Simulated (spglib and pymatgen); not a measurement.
Space group I4/mmm (No. 139); a = b = 4.0180 Å, c = 8.5817 Å, α = β = γ = 90.00°

```
atom  site  symmetry       x       y       z
----  ----  --------  ------  ------  ------
Cd      4e       4mm  0.0000  0.0000  0.3342
Hg      2a     4/mmm  0.0000  0.0000  0.0000
```

In the conventional cell, repeated periodically, the Hg atom at (0.0000, 0.0000, 0.0000) of the first cell is replaced by Sc; no atom relaxes.

**Question.** Which space group has the crystal after this change?

**Answer.** Tetragonal, point group 4/mmm (order 16, from 16), Pearson symbol tP6. Geometry alone; nothing is said of energy. Sites in one of the equivalent settings:

Space group P4/mmm (No. 123); a = 4.0180 Å, b = 4.0180 Å, c = 8.5817 Å, α = 90.00°, β = 90.00°, γ = 90.00°

```json
[
 {"atom": "Cd", "site": "2g", "symmetry": "4mm", "x": "0.0000", "y": "0.0000", "z": "0.3342"},
 {"atom": "Cd", "site": "2h", "symmetry": "4mm", "x": "0.5000", "y": "0.5000", "z": "0.1658"},
 {"atom": "Sc", "site": "1a", "symmetry": "4/mmm", "x": "0.0000", "y": "0.0000", "z": "0.0000"},
 {"atom": "Hg", "site": "1d", "symmetry": "4/mmm", "x": "0.5000", "y": "0.5000", "z": "0.5000"}
]
```

The structure is the DFT-relaxed one (GGA, GGA+U or r2SCAN) of Materials Project entry mp-11299. Analysis: spglib and pymatgen, 0.01 Å.
